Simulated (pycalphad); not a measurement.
All values are pycalphad results on the COST 507 light-alloy database (1999) (1 atm), not direct measurements. These are 1990s assessments: newer ones move some temperatures and phases. Amounts are mole fractions of atoms. Kinetics are ignored, which matters at the lower temperatures.

### Question
Give the equilibrium state of Al-98.45W (wt.%) at 875 K.

### Answer
bcc, fraction 0.954, with 99.02 W wt.%; AL4W, fraction 0.046, with 63.0 W wt.%.

### Question
Give the equilibrium state of Al-98.45W (wt.%) at 2675 K.

### Answer
```
T = 2675.00 K, P = 101325 Pa, N = 1 mol of atoms
G = -183205 J/mol, H = 71537 J/mol, S = 95.23 J/(mol K)  (SER reference)
chemical potentials (J/mol): Al -201468, W -181243
phase             fraction      x(Al)       x(W)
BCC_A2              0.9296     0.0551     0.9449
LIQUID              0.0704     0.6502     0.3498
```

Database names, with the compositions (at.%) that they take in these runs: AL4W: Al 80 W 20. BCC_A2 is bcc.
